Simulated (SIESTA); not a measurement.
SIESTA 5.4.2, DFT, PBE, numerical atomic orbitals DZP, PseudoDojo PBE standard norm-conserving (rewritten from UPF to PSML): InP, long cell, atoms displaced (from the phase in space group 186, mp-966800) (P8In8), 16 atoms. Basis and mesh were picked for this test and aren't claimed converged.

```yaml
cell: 4.17, 4.17, 27.36 Å; 90, 90, 120°
distance_to_the_nearest_atom: 2.45 to 2.54 Å
task: scf
k mesh: 4×4×1
PAO.BasisSize: DZP
PAO.EnergyShift: 0.01 Ry
MeshCutoff: 300 Ry
ElectronicTemperature: 300 K
MaxSCFIterations: 200
SCF.DM.Tolerance: 0.0001
Diag.ParallelOverK: true
SolutionMethod: diagon (default)
Diag.Algorithm: Divide-and-Conquer (default)
SCF.H.Tolerance: 0.001 eV (default)
k-points: 11
basis_orbitals: 248
electrons: 144
real_space_mesh: 40×40×288
```

Settings of this run: SCF.Mixer.Method = Pulay, SCF.Mixer.Weight = 0.25, SCF.Mixer.History = 2, SCF.Mix.First = true, SCF.Mixer.Restart = 0, SCF.Mix = Hamiltonian, SCF.Mixer.Variant = stable; 2 ranks.

```
iteration   FreeEng (eV)     dDmax  dHmax (eV)
---------  -------------  --------  ----------
1          -15963.343529  1.662561    5.232808
2          -15967.377455  0.071384    3.259346
3          -15968.356430  0.040533    1.983176
4          -15968.440844  0.007825    1.459231
5          -15968.530787  0.011886    0.703350
6          -15968.565760  0.009336    0.474508
7          -15968.577370  0.005769    0.362382
8          -15968.580008  0.001636    0.229274
9          -15968.582662  0.002532    0.134492
10         -15968.584145  0.002292    0.097763
11         -15968.584463  0.000744    0.076884
12         -15968.584679  0.000628    0.042796
13         -15968.584819  0.000614    0.029567
14         -15968.584894  0.000521    0.021558
15         -15968.584906  0.000110    0.015787
16         -15968.584921  0.000191    0.008854
17         -15968.584930  0.000172    0.006379
18         -15968.584934  0.000091    0.004961
19         -15968.584935  0.000038    0.003020
20         -15968.584936  0.000048    0.001874
21         -15968.584936  0.000048    0.001379
22         -15968.584937  0.000012    0.001085
23         -15968.584937  0.000014    0.000553
```

It converged after 23 SCF iterations.

Question: Which change of one setting makes this cycle converge in far fewer steps?

Answer: This is not unique; one that fits is SCF.Mixer.History = 6 (12 SCF iterations), all else kept. The other changes of this size gave: SCF.Mixer.History = 3 (18). The first change moves the result by: energy equal as printed, forces (largest component) 0.11 meV/Å, pressure under 0.001 GPa. Counts are of single runs.
